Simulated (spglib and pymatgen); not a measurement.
Total pair distribution g(r) of the ideal crystal, all pairs weighted alike, broadened by a Gaussian of σ = 0.08 Å:

```
r (Å) | g(r)
      2.1 |  0.00
      2.2 | # 0.09
      2.3 | ######## 1.01
      2.4 | ########################## 3.42
      2.5 | ############################## 4.03
      2.6 | ########################## 3.45
      2.7 | ################# 2.32
      2.8 | ##### 0.65
      2.9 | ### 0.40
      3.0 | ######## 1.06
      3.1 | ######## 1.09
      3.2 | ######## 1.02
      3.3 | ##### 0.66
      3.4 | ## 0.21
      3.5 | # 0.14
      3.6 | # 0.10
      3.7 |  0.02
      3.8 |  0.06
      3.9 | ## 0.33
      4.0 | ######### 1.15
      4.1 | ################ 2.10
      4.2 | ################## 2.42
      4.3 | ############ 1.62
      4.4 | ### 0.44
      4.5 | ### 0.40
      4.6 | ####### 0.94
      4.7 | ######## 1.13
      4.8 | ############# 1.68
      4.9 | ############# 1.79
      5.0 | ########## 1.35
      5.1 | ######### 1.27
      5.2 | ######### 1.23
      5.3 | #### 0.56
      5.4 | ## 0.32
      5.5 | #### 0.54
      5.6 | ####### 0.92
      5.7 | ####### 0.94
      5.8 | #### 0.50
      5.9 | ## 0.30
      6.0 | ##### 0.67
```

Which structure gives this pair distribution?
(A) Ce(FeP3)4, Im-3 (No. 204), a = b = c = 7.7515 Å, α = β = γ = 90.00°
(B) Fe2CoSe4, C2/m (No. 12), a = 12.1948 Å, b = 3.4739 Å, c = 6.0879 Å, α = γ = 90.00°, β = 117.08°
(C) Ce2Fe12Co5, R-3m, hexagonal axes (No. 166), a = b = 8.4229 Å, c = 12.5432 Å, α = β = 90.00°, γ = 120.00°
(D) CeFeSi2, Cmcm (No. 63), a = 4.0273 Å, b = 16.7328 Å, c = 3.9994 Å, α = β = γ = 90.00°

C, Ce2Fe12Co5, R-3m, hexagonal axes (No. 166), a = b = 8.4229 Å, c = 12.5432 Å, α = β = 90.00°, γ = 120.00°

Other candidates: CeFeSi2, DFT-relaxed, Materials Project mp-1025523; Fe2CoSe4, DFT-relaxed, Materials Project mp-1078104; Ce(FeP3)4, DFT-relaxed, Materials Project mp-16272.

Structure: Materials Project mp-1188210, relaxed with DFT. By spglib and pymatgen, symprec 0.01 Å.
